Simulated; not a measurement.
# Li on Re(0001): change of the work function

How does Li on the hcp site change the work function of Re(0001) as the layer fills?

Program: an electronic-structure code. Level of theory: plane-wave DFT, PBE, built-in PAW, in the first sound run; inputs show where later runs differ. Results are calculated unless marked as measured.

## 1. The structure

The cell holds 4 atoms: 4 Re. Its edges and angles: a = 2.760 Å, b = 2.760 Å, c = 24.686 Å, α = 90.0°, β = 90.0°, γ = 60.0°. Vacuum lies along c.

## 2. The clean slab

The bare slab comes first, as the zero from which every change is counted. The two lowest layers are held at bulk places and the upper ones relax. The dipole correction removes the false field that a one-sided slab makes across the periodic vacuum, so each face gets a flat vacuum level of its own.

input.yaml

```yaml
crystal:
  lattice:
    - [2.76, 0.0, 0.0]
    - [1.38, 2.3902301144, 0.0]
    - [0.0, 0.0, 24.6861]
  atoms:
    - { symbol: Re, position: [0.6666666667, 0.6666666667, 0.3645776368] }
    - { symbol: Re, position: [0.0, 0.0, 0.4548592123] }
    - { symbol: Re, position: [0.6666666667, 0.6666666667, 0.5451407877] }
    - { symbol: Re, position: [0.0, 0.0, 0.6354223632] }
kpoints:
  mp_grid: { grid: [12, 12, 1] }
hamiltonian:
  xc: pbe
scf:
  occupations: { method: fermi_dirac, width: 0.1 }
  convergence: { dr2_threshold: 1.0e-08 }
efield:
  axis: 3
  dipole_correction: true
  ramp_position: 0.97
  ramp_width: 0.06
relax:
  f_tol: 0.02
  max_steps: 60
  constraints: [{ sites: [0, 1] }]
output:
  write_potential: true
  write_density: true
  volumetric_format: npy
```

Launch:

```
> dft run input.yaml --threads 4 --pin off --max-ram 6144MiB --backend cpu --events-out ev --progress --plain --runs-dir out
```

Numbers of over 12 decimals in the logs are rounded to 6 here.

Log:

```text
Engine: dft, aarch64-unknown-linux-gnu
Pseudopotentials: kind: paw
Pseudopotential: Re, paw, valence charge 15, recommended cutoff 420 eV (normal), Re.paw
Functional definition: PBE
  parameter kappa = 0.804
  parameter beta = 0.066725
  exchange = pbe_x(kappa = kappa, mu = beta*pi^2/3)
  correlation = pbe_c(beta = beta)
Crystal: 4 atoms, lattice volume = 162.855 Å³
Basis set: ecut = 420 eV, 3161 PW (Γ), exchange–correlation on 40×40×360 points (8 copies of the dense FFT grid, shifted against one another)
Bands: 36, of which v1, the nominal top of the filled ones, is band 30 counted from 1 (29 counted from 0)
Symmetry: 6 space group operations
k-points: 19 of 144 (time reversal used)
Non-local potential: Re, projectors of the file, l = 0: 3, l = 1: 2, l = 2: 2, l = 3: 1
PAW form: soft (Blöchl's): semilocal exchange-correlation on the pseudo side does not see the compensation charge
PAW one-centre angular grid: Re, 590 points (default); XC on 64 Gauss nodes
Initial density: superposition of atomic densities (neutral atoms: chi_scale 0, normalization atom), corrected by the library's trained network
Initial wavefunctions: pseudopotential atomic-orbital guess
Functional: x = pbe(κ = 0.804, μ = 0.219515), c = pbe(β = 0.066725)
SCF iter   1: F=—  HF=-43470.073394 eV  |F-HF|=—  |Δ(HF+E_count)|=         —  Δρ=6.49e-3  dr2=3.96e-1  ethr=1.77e-3  p=0.000 e·Å  D=1.03e-14 V/Å  ΔV_dip=-0.00 eV  dr2_dipole=5.24e-8  V_vac-E_F(+/−)=5.13/5.13 eV  ⟨swp⟩=7.9  Hψ=3317  notcnv=0
efield: sawtooth ramp at fractional position 0.9700 (set: `efield.ramp_position`, or a place that a band, a saddle search or an elastic batch's reference lends), width 0.0600; the density the first Hamiltonian is built on has a dipole p = 0.000 e·Å; the dipole correction subtracts the counter field D = 1.03e-14 V/Å, which shifts the + side's vacuum level by -0.00 eV against the − side's; the planar-averaged density in the ramp window peaks in size at 1.2e-5 e/Å³
preconditioner: auto → LDOS  [metal: Δε(μ)=0.145 eV  Ē_g=4.940 eV  σ=0.100 eV  W_gap=0.31  n_scr=18 (ndim 8)  ℏωp=15.4 eV  f_vac=0.572  D(μ)=3.17/eV (n_scr^D=14)  β→1.0]
SCF iter   2: F=—  HF=-43470.065309 eV  |F-HF|=—  |Δ(HF+E_count)|=   8.08e-3  Δρ=2.70e-3  dr2=5.86e-2  ethr=6.60e-4  p=-0.000 e·Å  D=-1.86e-4 V/Å  ΔV_dip=0.00 eV  dr2_dipole=4.89e-7  V_vac-E_F(+/−)=5.02/5.01 eV  ⟨swp⟩=2.2  Hψ=1103  notcnv=0
SCF iter   3: F=—  HF=-43470.061205 eV  |F-HF|=—  |Δ(HF+E_count)|=   4.10e-3  Δρ=1.06e-3  dr2=7.02e-3  ethr=9.77e-5  p=0.000 e·Å  D=1.32e-4 V/Å  ΔV_dip=-0.00 eV  dr2_dipole=1.54e-8  V_vac-E_F(+/−)=5.08/5.09 eV  ⟨swp⟩=2.2  Hψ=1102  notcnv=0
SCF iter   4: F=—  HF=-43470.059915 eV  |F-HF|=—  |Δ(HF+E_count)|=   1.29e-3  Δρ=2.86e-4  dr2=2.30e-4  ethr=1.17e-5  p=0.000 e·Å  D=1.88e-5 V/Å  ΔV_dip=-0.00 eV  dr2_dipole=5.77e-8  V_vac-E_F(+/−)=5.07/5.07 eV  ⟨swp⟩=2.7  Hψ=1124  notcnv=0
SCF iter   5: F=—  HF=-43470.059967 eV  |F-HF|=—  |Δ(HF+E_count)|=   5.21e-5  Δρ=8.74e-5  dr2=3.61e-5  ethr=3.84e-7  p=0.000 e·Å  D=1.32e-5 V/Å  ΔV_dip=-0.00 eV  dr2_dipole=1.64e-8  V_vac-E_F(+/−)=5.07/5.07 eV  ⟨swp⟩=2.9  Hψ=1248  notcnv=0
SCF iter   6: F=—  HF=-43470.059973 eV  |F-HF|=—  |Δ(HF+E_count)|=   6.28e-6  Δρ=2.63e-5  dr2=2.08e-6  ethr=6.01e-8  p=0.000 e·Å  D=8.32e-6 V/Å  ΔV_dip=-0.00 eV  dr2_dipole=1.56e-9  V_vac-E_F(+/−)=5.07/5.07 eV  ⟨swp⟩=2.3  Hψ=954  notcnv=0
SCF iter   7: F=—  HF=-43470.059979 eV  |F-HF|=—  |Δ(HF+E_count)|=   5.44e-6  Δρ=7.26e-6  dr2=1.42e-7  ethr=3.46e-9  p=0.000 e·Å  D=1.99e-6 V/Å  ΔV_dip=-0.00 eV  dr2_dipole=5.20e-11  V_vac-E_F(+/−)=5.07/5.07 eV  ⟨swp⟩=2.7  Hψ=1234  notcnv=0
SCF iter   8: F=-43470.059979 eV  HF=-43470.059979 eV  |F-HF|=9.43e-9  |Δ(HF+E_count)|=   6.97e-8  Δρ=1.39e-6  dr2=4.79e-9  ethr=1.67e-11  p=0.000 e·Å  D=9.70e-7 V/Å  ΔV_dip=-0.00 eV  dr2_dipole=5.59e-13  V_vac-E_F(+/−)=5.07/5.07 eV  ⟨swp⟩=9.1  Hψ=5854  notcnv=0
SCF 1 converged in 8 iterations: F = -43470.059979 eV  dr2 = 4.79e-9
  greatest PAW one-centre occupation: 1.000 electrons in one spin orbital (limit 2), on the Re atom at site 1 (counted from 0), in its partial waves of l = 0
relax step   1: F+E_penalty+E_count = -43470.05997869 eV  Δ(F+E_penalty+E_count) = +0.000e0 eV  max|allowed force component| = 1.546e0 eV/Å  Δτ_max = 0.0000 Å  (8 SCF iters, accepted)
Initial density: handed on by an earlier stage of this run
Initial wavefunctions: those handed on with the density
SCF iter   1: F=—  HF=-43470.127331 eV  |F-HF|=—  |Δ(HF+E_count)|=         —  Δρ=1.40e-2  dr2=2.26e0  ethr=3.10e-3  p=0.000 e·Å  D=9.81e-7 V/Å  ΔV_dip=-0.00 eV  dr2_dipole=3.13e-1  V_vac-E_F(+/−)=5.18/5.18 eV  ⟨swp⟩=5.7  Hψ=2111  notcnv=0
efield: sawtooth ramp at fractional position 0.9700 (set: `efield.ramp_position`, or a place that a band, a saddle search or an elastic batch's reference lends), width 0.0600; the density the first Hamiltonian is built on has a dipole p = 0.000 e·Å; the dipole correction subtracts the counter field D = 9.81e-7 V/Å, which shifts the + side's vacuum level by -0.00 eV against the − side's; the planar-averaged density in the ramp window peaks in size at 3.6e-7 e/Å³
preconditioner: auto → LDOS  [metal: Δε(μ)=0.101 eV  Ē_g=5.134 eV  σ=0.100 eV  W_gap=0.24  n_scr=18 (ndim 8)  ℏωp=15.4 eV  f_vac=0.577  D(μ)=2.82/eV (n_scr^D=12)  β→1.0]
SCF iter   2: F=—  HF=-43470.142422 eV  |F-HF|=—  |Δ(HF+E_count)|=   1.51e-2  Δρ=1.25e-2  dr2=1.34e0  ethr=3.10e-3  p=0.018 e·Å  D=2.00e-2 V/Å  ΔV_dip=-0.49 eV  dr2_dipole=5.30e-2  V_vac-E_F(+/−)=4.64/5.13 eV  ⟨swp⟩=2.5  Hψ=1237  notcnv=0
SCF iter   3: F=—  HF=-43469.962912 eV  |F-HF|=—  |Δ(HF+E_count)|=   1.80e-1  Δρ=1.93e-3  dr2=1.22e-2  ethr=2.24e-3  p=0.011 e·Å  D=1.18e-2 V/Å  ΔV_dip=-0.29 eV  dr2_dipole=1.59e-3  V_vac-E_F(+/−)=4.89/5.18 eV  ⟨swp⟩=2.1  Hψ=1064  notcnv=0
SCF iter   4: F=—  HF=-43469.956771 eV  |F-HF|=—  |Δ(HF+E_count)|=   6.14e-3  Δρ=8.37e-4  dr2=2.31e-3  ethr=2.03e-5  p=0.011 e·Å  D=1.18e-2 V/Å  ΔV_dip=-0.29 eV  dr2_dipole=3.17e-5  V_vac-E_F(+/−)=4.89/5.18 eV  ⟨swp⟩=3.1  Hψ=1355  notcnv=0
SCF iter   5: F=—  HF=-43469.956572 eV  |F-HF|=—  |Δ(HF+E_count)|=   1.99e-4  Δρ=1.69e-4  dr2=1.88e-4  ethr=3.85e-6  p=0.011 e·Å  D=1.23e-2 V/Å  ΔV_dip=-0.30 eV  dr2_dipole=2.82e-5  V_vac-E_F(+/−)=4.88/5.18 eV  ⟨swp⟩=2.3  Hψ=1037  notcnv=0
SCF iter   6: F=—  HF=-43469.956584 eV  |F-HF|=—  |Δ(HF+E_count)|=   1.19e-5  Δρ=6.47e-5  dr2=1.48e-5  ethr=3.13e-7  p=0.011 e·Å  D=1.24e-2 V/Å  ΔV_dip=-0.31 eV  dr2_dipole=9.39e-7  V_vac-E_F(+/−)=4.88/5.18 eV  ⟨swp⟩=2.7  Hψ=1370  notcnv=0
[...]
SCF iter   4: F=—  HF=-43470.145119 eV  |F-HF|=—  |Δ(HF+E_count)|=   4.46e-4  Δρ=3.61e-4  dr2=2.53e-4  ethr=4.63e-6  p=0.006 e·Å  D=6.86e-3 V/Å  ΔV_dip=-0.17 eV  dr2_dipole=1.65e-5  V_vac-E_F(+/−)=4.96/5.13 eV  ⟨swp⟩=2.8  Hψ=1372  notcnv=0
SCF iter   5: F=—  HF=-43470.145167 eV  |F-HF|=—  |Δ(HF+E_count)|=   4.84e-5  Δρ=1.48e-4  dr2=2.69e-5  ethr=4.21e-7  p=0.006 e·Å  D=6.43e-3 V/Å  ΔV_dip=-0.16 eV  dr2_dipole=6.31e-7  V_vac-E_F(+/−)=4.96/5.12 eV  ⟨swp⟩=2.8  Hψ=1225  notcnv=0
SCF iter   6: F=—  HF=-43470.145204 eV  |F-HF|=—  |Δ(HF+E_count)|=   3.72e-5  Δρ=4.20e-5  dr2=6.05e-6  ethr=4.48e-8  p=0.006 e·Å  D=6.32e-3 V/Å  ΔV_dip=-0.16 eV  dr2_dipole=2.65e-7  V_vac-E_F(+/−)=4.97/5.12 eV  ⟨swp⟩=2.8  Hψ=1275  notcnv=0
SCF iter   7: F=—  HF=-43470.145204 eV  |F-HF|=—  |Δ(HF+E_count)|=   1.40e-7  Δρ=1.19e-5  dr2=2.21e-7  ethr=1.01e-8  p=0.006 e·Å  D=6.24e-3 V/Å  ΔV_dip=-0.15 eV  dr2_dipole=1.73e-8  V_vac-E_F(+/−)=4.97/5.12 eV  ⟨swp⟩=2.1  Hψ=978  notcnv=0
SCF iter   8: F=—  HF=-43470.145205 eV  |F-HF|=—  |Δ(HF+E_count)|=   3.92e-7  Δρ=3.38e-6  dr2=2.30e-8  ethr=3.69e-10  p=0.006 e·Å  D=6.22e-3 V/Å  ΔV_dip=-0.15 eV  dr2_dipole=1.06e-9  V_vac-E_F(+/−)=4.97/5.12 eV  ⟨swp⟩=2.9  Hψ=1409  notcnv=0
SCF iter   9: F=-43470.145205 eV  HF=-43470.145205 eV  |F-HF|=2.57e-9  |Δ(HF+E_count)|=   2.21e-8  Δρ=7.78e-7  dr2=2.03e-9  ethr=1.67e-11  p=0.006 e·Å  D=6.22e-3 V/Å  ΔV_dip=-0.15 eV  dr2_dipole=7.44e-11  V_vac-E_F(+/−)=4.97/5.12 eV  ⟨swp⟩=11.0  Hψ=5187  notcnv=0
SCF 3 converged in 9 iterations: F = -43470.145205 eV  dr2 = 2.03e-9
relax step   3: F+E_penalty+E_count = -43470.14520463 eV  Δ(F+E_penalty+E_count) = -8.523e-2 eV  max|allowed force component| = 1.071e-1 eV/Å  Δτ_max = 0.0714 Å  (9 SCF iters, accepted)
SCF iter   1: F=—  HF=-43470.149666 eV  |F-HF|=—  |Δ(HF+E_count)|=         —  Δρ=2.54e-3  dr2=6.39e-2  ethr=1.13e-3  p=0.006 e·Å  D=6.22e-3 V/Å  ΔV_dip=-0.15 eV  dr2_dipole=6.22e-3  V_vac-E_F(+/−)=4.97/5.12 eV  ⟨swp⟩=2.7  Hψ=1318  notcnv=0
efield: sawtooth ramp at fractional position 0.9700 (set: `efield.ramp_position`, or a place that a band, a saddle search or an elastic batch's reference lends), width 0.0600; the density the first Hamiltonian is built on has a dipole p = 0.006 e·Å; the dipole correction subtracts the counter field D = 6.22e-3 V/Å, which shifts the + side's vacuum level by -0.15 eV against the − side's; the planar-averaged density in the ramp window peaks in size at 1.2e-6 e/Å³
preconditioner: auto → LDOS  [metal: Δε(μ)=0.105 eV  Ē_g=4.965 eV  σ=0.100 eV  W_gap=0.26  n_scr=18 (ndim 8)  ℏωp=15.4 eV  f_vac=0.572  D(μ)=2.96/eV (n_scr^D=14)  β→1.0]
SCF iter   2: F=—  HF=-43470.148441 eV  |F-HF|=—  |Δ(HF+E_count)|=   1.22e-3  Δρ=1.78e-3  dr2=2.92e-2  ethr=1.06e-4  p=0.005 e·Å  D=5.72e-3 V/Å  ΔV_dip=-0.14 eV  dr2_dipole=2.04e-4  V_vac-E_F(+/−)=4.99/5.13 eV  ⟨swp⟩=1.9  Hψ=991  notcnv=0
SCF iter   3: F=—  HF=-43470.146765 eV  |F-HF|=—  |Δ(HF+E_count)|=   1.68e-3  Δρ=3.86e-4  dr2=1.39e-3  ethr=4.87e-5  p=0.005 e·Å  D=6.07e-3 V/Å  ΔV_dip=-0.15 eV  dr2_dipole=1.70e-4  V_vac-E_F(+/−)=4.98/5.13 eV  ⟨swp⟩=2.1  Hψ=893  notcnv=0
SCF iter   4: F=—  HF=-43470.146630 eV  |F-HF|=—  |Δ(HF+E_count)|=   1.36e-4  Δρ=1.03e-4  dr2=6.41e-5  ethr=2.32e-6  p=0.005 e·Å  D=6.01e-3 V/Å  ΔV_dip=-0.15 eV  dr2_dipole=3.53e-6  V_vac-E_F(+/−)=4.98/5.13 eV  ⟨swp⟩=2.7  Hψ=1136  notcnv=0
SCF iter   5: F=—  HF=-43470.146624 eV  |F-HF|=—  |Δ(HF+E_count)|=   5.12e-6  Δρ=2.92e-5  dr2=2.62e-6  ethr=1.07e-7  p=0.005 e·Å  D=6.04e-3 V/Å  ΔV_dip=-0.15 eV  dr2_dipole=2.12e-7  V_vac-E_F(+/−)=4.98/5.13 eV  ⟨swp⟩=2.7  Hψ=1159  notcnv=0
SCF iter   6: F=—  HF=-43470.146627 eV  |F-HF|=—  |Δ(HF+E_count)|=   2.41e-6  Δρ=1.21e-5  dr2=2.24e-7  ethr=4.37e-9  p=0.005 e·Å  D=6.08e-3 V/Å  ΔV_dip=-0.15 eV  dr2_dipole=2.51e-9  V_vac-E_F(+/−)=4.98/5.13 eV  ⟨swp⟩=2.6  Hψ=1044  notcnv=0
SCF iter   7: F=—  HF=-43470.146627 eV  |F-HF|=—  |Δ(HF+E_count)|=   4.52e-7  Δρ=3.64e-6  dr2=5.29e-8  ethr=3.73e-10  p=0.005 e·Å  D=6.11e-3 V/Å  ΔV_dip=-0.15 eV  dr2_dipole=1.69e-8  V_vac-E_F(+/−)=4.98/5.13 eV  ⟨swp⟩=2.8  Hψ=1205  notcnv=0
SCF iter   8: F=-43470.146627 eV  HF=-43470.146627 eV  |F-HF|=2.49e-9  |Δ(HF+E_count)|=   4.09e-8  Δρ=8.99e-7  dr2=3.68e-9  ethr=1.67e-11  p=0.006 e·Å  D=6.12e-3 V/Å  ΔV_dip=-0.15 eV  dr2_dipole=6.41e-10  V_vac-E_F(+/−)=4.98/5.13 eV  ⟨swp⟩=8.8  Hψ=5389  notcnv=0
SCF 4 converged in 8 iterations: F = -43470.146627 eV  dr2 = 3.68e-9
relax step   4: F+E_penalty+E_count = -43470.14662740 eV  Δ(F+E_penalty+E_count) = -1.423e-3 eV  max|allowed force component| = 1.947e-2 eV/Å  Δτ_max = 0.0250 Å  (8 SCF iters, accepted)
NSCF: frozen V_eff on 19 k-points
the band table was solved once a step of the walk had ended and its energy, with any forces and stress, was formed, with the checks that follow a solve (3198 applications of the Hamiltonian). They found nothing against the state; the energy, forces and stress were not computed again (output.eigenvalues in the input reference)
WARN: The input density's exchange-correlation potential varies sharply where the density is thin. Do not read a vacuum level from v_tot or v_xc, or from such a field of the output density. On a cell that repeats whose density bears no net charge and no dipole along the vacuum's axis use v_es (v_loc + v_h of the components); under efield.dipole_correction with no amplitude use v_es + v_field, which holds any external [...]
SCF converged after 8 iterations
Free energy (F): -43470.146627 eV
Harris-Foulkes:  -43470.146627 eV  (|F-HF|=2.49e-9)
Internal energy: -43470.042428 eV  (E = F + TS)
E sigma→0 (E₀):  -43470.094528 eV
Entropy (-TS):   -0.104200 eV (-26.050 meV/atom)
Fermi energy:    5.510319 eV
Dipole field:    D = 0.006161 V/Å  (p = 0.005545 e·Å, saw-weighted, corrected)
Work function:   Φ+ = 4.9767 eV   Φ− = 5.1288 eV
Levels:          The Fermi level and band energies are counted from a zero that moves with the ramp; work functions are not
--- Per-component energies (eV) ---
  E_band       = -1385.112362
  E_kinetic    = 2155.789991
  E_local      = -87633.757156  (includes V_loc(G=0)·N_el)
  E_nonlocal   = 197.172927
  E_hartree    = 42840.063587
  E_xc         = -1611.330171
  E_vxc        = -1210.279722  (∫ρ·V_xc dr)
  E_paw        = -34636.347582  (= ΣΔE_a)
  E_vpaw       = -574.148245  (= ΣTr[D̂ρ^β])
  E_aug_tail   = -0.000303  (compensation charges beyond the density's cutoff)
  E_efield     = 0.000017  (sawtooth field / dipole correction)
  E_vefield    = -0.007028  (∫n·V_field dr)
  E_ewald      = 35218.366263
  E_smearing   = -0.104200  (= −TS)
  E_closure    = -0.000000  (closes the sum)
  Σ components = -43470.146627   (vs F -43470.146627, Δ=0.00e0)
--- Forces (eV/Å), atoms counted from 1 ---
  atom   1  Re    -0.00000000     0.00000000     1.22923125
  atom   2  Re     0.00000000    -0.00000000    -1.19437258
  atom   3  Re    -0.00000000     0.00000000    -0.01947126
  atom   4  Re     0.00000000    -0.00000000    -0.01539444
  max |Σ_I F_I| component: 7.04e-6 eV/Å
--- Band table (eV; the first three rows and the last of 19) ---
  k-point 0: bands = [... 26 lower, 4.0297, 4.4145, 4.4145, 4.6328, 4.6328, 5.2406, 6.1823, 6.4245, ... 2 higher]
  k-point 1: bands = [... 26 lower, 4.2090, 4.3362, 4.4192, 4.6238, 4.8469, 5.2075, 5.5622, 6.3002, ... 2 higher]
  k-point 2: bands = [... 26 lower, 4.3759, 4.6367, 4.7630, 4.7857, 5.1375, 5.1799, 5.4499, 6.2599, ... 2 higher]
  k-point 18: bands = [... 26 lower, 4.0248, 4.0270, 4.0681, 5.3798, 6.3486, 7.7069, 7.9282, 8.0102, ... 2 higher]
--- Relaxed structure (4 steps of the walk, 3 accepted, 0 SCFs on fresh bases) ---
  F+E_penalty+E_count = -43470.14662740 eV   max|allowed force component| = 1.947e-2 eV/Å
  atoms:
    - { symbol: Re, position: [0.666667, 0.666667, 0.3645776368] }
    - { symbol: Re, position: [0.0, 0.0, 0.4548592123] }
    - { symbol: Re, position: [0.666667, 0.666667, 0.549008] }
    - { symbol: Re, position: [1.474609716898122e-19, -2.9492194337962723e-19, 0.634651] }
```

It took 12 s on 4 threads of Arm Neoverse V1, shared host; peak memory 0.46 GiB; 47 s of CPU time.

Relaxation path:

```
step  energy less that of the first step (eV)  largest force component (eV/Å)
   1                                   0.0000                          1.5464
   2                                   0.1034                          2.7383
   3                                  -0.0852                          0.1071
   4                                  -0.0866                          0.0195
```

Relaxation step 2 was tried and not accepted.

Forces are held to the 6 operations that the run works with; a distortion that breaks them can't arise in this run.

The atoms that moved most (Å):

| atom | dx | dy | dz | length |
| --- | --- | --- | --- | --- |
| Re3 | 0.000 | 0.000 | 0.095 | 0.095 |
| Re4 | 0.000 | 0.000 | -0.019 | 0.019 |

Final coordinates:

```xyz
4
Lattice="2.7600 0.0000 0.0000 1.3800 2.3902 0.0000 0.0000 0.0000 24.6861" Properties=species:S:1:pos:R:3
Re    2.7600    1.5935    9.0000
Re    0.0000    0.0000   11.2287
Re    2.7600    1.5935   13.5529
Re    0.0000    0.0000   15.6671
```

Numbers from this step:

- energy at zero smearing: -43470.0945 eV
- work function, upper face: 4.977 eV
- work function, lower face: 5.129 eV
- dipole along the normal: 0.005545 e·Å
- step between the vacuum levels: -0.1521 eV

Running mean over 2.2287 Å of the planar mean; the ramp of the sawtooth is left out. The electron's electrostatic potential energy less the Fermi level by z:

```csv
z (Å),electron's electrostatic potential energy less the Fermi level (eV)
3.5,5.13
4.0,5.13
4.5,5.13
5.0,5.12
5.5,5.09
6.0,5.01
6.5,4.70
7.0,3.65
7.5,0.0584
8.0,-6.10
8.5,-11.3
9.0,-13.0
9.5,-13.2
10.0,-13.3
10.5,-13.3
11.0,-13.4
11.5,-13.2
12.0,-12.5
12.5,-12.3
13.0,-12.8
13.5,-13.4
14.0,-14.1
14.5,-14.6
15.0,-14.3
15.5,-13.4
16.0,-12.2
16.5,-8.16
17.0,-1.90
17.5,2.72
18.0,4.35
18.5,4.80
19.0,4.93
19.5,4.96
20.0,4.97
20.5,4.98
21.0,4.98
21.5,4.98
```

The relaxation took 4 steps and lowered the energy by 0.087 eV; the largest force on the free atoms ends at 0.019 eV/Å.

The work function of the upper face is 4.98 eV.

[end of part 1 of 5]

[Logs are printed without paths, hosts, clocks, repeated set-up lines and the standing remarks that a program may print on its own settings, such as how far it seeks lower states.]

[Hosts, paths, dates, database ids (printed as entryN), source tags and the programs' standing remarks are cut or masked in the printed files.]

[Maps of the electrostatic potential energy from the program leave out the sawtooth potential of an applied field or a dipole correction, so their vacuum need not be flat; planar profiles and work functions include it.]
